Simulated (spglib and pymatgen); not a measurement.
## CaH$_{4}$SeO$_{6}$ in C2/c

Space group C2/c (No. 15); a = 6.6889 Å, b = 15.5592 Å, c = 5.8799 Å, α = γ = 90.00°, β = 116.30°

```
atom  site  symmetry       x       y       z
----  ----  --------  ------  ------  ------
Ca      4e         2  0.0000  0.1694  0.7500
H       8f         1  0.2409  0.0064  0.0704
H       8f         1  0.2506  0.0860  0.2422
Se      4e         2  0.0000  0.3318  0.2500
O       8f         1  0.2809  0.1088  0.5565
O       8f         1  0.1037  0.2709  0.0930
O       8f         1  0.2133  0.0688  0.0658
```

### Question
Expand the sites to the full conventional cell.

### Answer
48 atoms, in fractional coordinates:

| atom | x | y | z |
|---|---|---|---|
| Ca | 0.0000 | 0.1694 | 0.7500 |
| Ca | 0.0000 | 0.8306 | 0.2500 |
| Ca | 0.5000 | 0.3306 | 0.2500 |
| Ca | 0.5000 | 0.6694 | 0.7500 |
| H | 0.2409 | 0.0064 | 0.0704 |
| H | 0.2409 | 0.9936 | 0.5704 |
| H | 0.2591 | 0.4936 | 0.9296 |
| H | 0.2591 | 0.5064 | 0.4296 |
| H | 0.7409 | 0.4936 | 0.5704 |
| H | 0.7409 | 0.5064 | 0.0704 |
| H | 0.7591 | 0.0064 | 0.4296 |
| H | 0.7591 | 0.9936 | 0.9296 |
| H | 0.2494 | 0.4140 | 0.7578 |
| H | 0.2494 | 0.5860 | 0.2578 |
| H | 0.2506 | 0.0860 | 0.2422 |
| H | 0.2506 | 0.9140 | 0.7422 |
| H | 0.7494 | 0.0860 | 0.2578 |
| H | 0.7494 | 0.9140 | 0.7578 |
| H | 0.7506 | 0.4140 | 0.7422 |
| H | 0.7506 | 0.5860 | 0.2422 |
| Se | 0.0000 | 0.3318 | 0.2500 |
| Se | 0.0000 | 0.6682 | 0.7500 |
| Se | 0.5000 | 0.1682 | 0.7500 |
| Se | 0.5000 | 0.8318 | 0.2500 |
| O | 0.2191 | 0.3912 | 0.4435 |
| O | 0.2191 | 0.6088 | 0.9435 |
| O | 0.2809 | 0.1088 | 0.5565 |
| O | 0.2809 | 0.8912 | 0.0565 |
| O | 0.7191 | 0.1088 | 0.9435 |
| O | 0.7191 | 0.8912 | 0.4435 |
| O | 0.7809 | 0.3912 | 0.0565 |
| O | 0.7809 | 0.6088 | 0.5565 |
| O | 0.1037 | 0.2709 | 0.0930 |
| O | 0.1037 | 0.7291 | 0.5930 |
| O | 0.3963 | 0.2291 | 0.9070 |
| O | 0.3963 | 0.7709 | 0.4070 |
| O | 0.6037 | 0.2291 | 0.5930 |
| O | 0.6037 | 0.7709 | 0.0930 |
| O | 0.8963 | 0.2709 | 0.4070 |
| O | 0.8963 | 0.7291 | 0.9070 |
| O | 0.2133 | 0.0688 | 0.0658 |
| O | 0.2133 | 0.9312 | 0.5658 |
| O | 0.2867 | 0.4312 | 0.9342 |
| O | 0.2867 | 0.5688 | 0.4342 |
| O | 0.7133 | 0.4312 | 0.5658 |
| O | 0.7133 | 0.5688 | 0.0658 |
| O | 0.7867 | 0.0688 | 0.4342 |
| O | 0.7867 | 0.9312 | 0.9342 |

The structure is the DFT-relaxed one (GGA, GGA+U or r2SCAN) of Materials Project entry mp-24534. Worked out with spglib and pymatgen to 0.01 Å.
